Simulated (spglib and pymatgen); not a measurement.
# Hf9Mo4P in P6₃/mmc

Space group P6₃/mmc (No. 194); a = b = 8.6402 Å, c = 8.6313 Å, α = β = 90.00°, γ = 120.00°

| atom | site | symmetry | x | y | z |
|---|---|---|---|---|---|
| Hf | 12k | .m. | 0.1979 | 0.3958 | 0.0467 |
| Hf | 6h | mm2 | 0.5391 | 0.0781 | 0.2500 |
| Mo | 6h | mm2 | 0.2212 | 0.1106 | 0.2500 |
| Mo | 2a | -3m. | 0.0000 | 0.0000 | 0.0000 |
| P | 2c | -6m2 | 0.3333 | 0.6667 | 0.2500 |

In the conventional cell, repeated periodically, the Mo atom at (0.2212, 0.1106, 0.2500) of the first cell is removed; no atom relaxes.

Problem. What space group results, and how do the sites split?

Solution. Orthorhombic, point group mm2 (order 4, from 24), Pearson symbol oS54. Geometry alone; nothing is said of energy. Sites in one of the equivalent settings:

Space group Amm2 (No. 38); a = 8.631 Å, b = 8.640 Å, c = 14.965 Å, α = 90.00°, β = 90.00°, γ = 90.00°

```tsv
atom	site	symmetry	x	y	z
Hf	8f	1	0.2033	0.2031	0.4010
Hf	8f	1	0.2967	0.2969	0.0990
Hf	4c	.m.	0.2033	0.0000	0.1979
Hf	4c	.m.	0.2967	0.0000	0.8021
Hf	4d	m..	0.0000	0.3086	0.2305
Hf	4e	m..	0.5000	0.1914	0.2695
Hf	2a	mm2	0.0000	0.0000	0.5391
Hf	2b	mm2	0.5000	0.5000	0.9609
Mo	4d	m..	0.0000	0.1659	0.0553
Mo	4e	m..	0.5000	0.3341	0.4447
Mo	2a	mm2	0.0000	0.0000	0.8894
Mo	4c	.m.	0.2500	0.0000	0.0000
P	2a	mm2	0.0000	0.0000	0.3333
P	2b	mm2	0.5000	0.5000	0.1667
```

Structure: Materials Project mp-1192670, relaxed with DFT. By spglib and pymatgen, symprec 0.01 Å.
